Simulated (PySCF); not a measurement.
Gas-phase reaction: 4 Cl₂ + 4 GeHCl = 3 GeCl₄ + GeH₄

Method: PySCF energies (xtb for GFN2) plus ideal-gas RRHO corrections (1 bar). † marks an energy on the PBE0/def2-TZVP geometry and frequencies; other levels use their own. MP2 and CCSD(T) freeze the core. All species are closed-shell singlets. B3LYP is the form with VWN-RPA correlation. Ge: all electrons, no relativistic terms. GeHCl: computed as isolated molecules; such fragments, hydroxides, amides, oligomers or adducts are transient or little studied in the gas. MP2 isn't extrapolated to the basis-set limit. CCSD(T) isn't extrapolated to the basis-set limit.

```
level               ΔH°(298 K), kJ
------------------  --------------
B3LYP/def2-TZVP†             -1480
CCSD(T)/def2-SVP†                …
GFN2-xTB                     -1069
HF/def2-TZVP†                    …
M06-2X/def2-TZVP†                …
MP2/def2-SVP†                -1877
PBE0/def2-QZVP†              -1611
PBE0/def2-SVP†               -1726
r2SCAN/def2-TZVP†            -1703
LDA/def2-TZVP†                   …
ωB97X-V/def2-TZVP†           -1691
```

### Question
Fill in the missing entries.

### Answer

- CCSD(T)/def2-SVP†, ΔH°(298 K), kJ: -1731
- HF/def2-TZVP†, ΔH°(298 K), kJ: -1668
- M06-2X/def2-TZVP†, ΔH°(298 K), kJ: -1700
- LDA/def2-TZVP†, ΔH°(298 K), kJ: -1684
